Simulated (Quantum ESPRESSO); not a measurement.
**AlP (changed cell): field gradients at the nuclei**

```yaml
crystal:
  lattice:
    - [3.86348, 0.00000, 0.00000]
    - [-1.93174, 3.34587, 0.00000]
    - [0.00000, 0.00000, 6.34144]
  atoms:
    - { symbol: Al, position: [0.33333, 0.66667, 0.00007] }
    - { symbol: Al, position: [0.66667, 0.33333, 0.50007] }
    - { symbol: P, position: [0.33333, 0.66667, 0.38124] }
    - { symbol: P, position: [0.66667, 0.33333, 0.88124] }
```
The cell was made here from a computed Materials Project entry: P3 and its equivalents moved by 0.04 Å along (0.00, 0.00, 1.00), space group kept. The parent is AlP in P6₃mc; whether this form has been observed was not checked. Stability against distortions was not tested.

Convention: |Vzz| is the largest principal value, η_Q = (Vxx − Vyy)/Vzz, |C_Q| = |eQVzz/h|. Cores are frozen. Against all-electron runs on small test molecules, this scheme's |Vzz| missed by −7 % on Al. P had no test against all-electron runs.

Quadrupole moments taken as inputs (sizes, barn, from the tables of PySCF and pymatgen): ²⁷Al 0.1466.

Q: What do the calculations give at each independent site (field gradients by PBE PAW (JTH datasets; density from pw.x of a modified build of Quantum ESPRESSO, gradients reconstructed from it by a script), 20 Ha, k-mesh 7×7×4 through Γ)?

A: 
```json
[
 {"site": "Al (atoms 1, 2)", "site symmetry": "3m", "Vzz (10²¹ V/m²)": "0.69", "η_Q": "0.00", "∣C_Q∣ (MHz)": "2.45 (²⁷Al)"},
 {"site": "P (atoms 3, 4)", "site symmetry": "3m", "Vzz (10²¹ V/m²)": "0.40", "η_Q": "0.00", "∣C_Q∣ (MHz)": "–"}
]
```
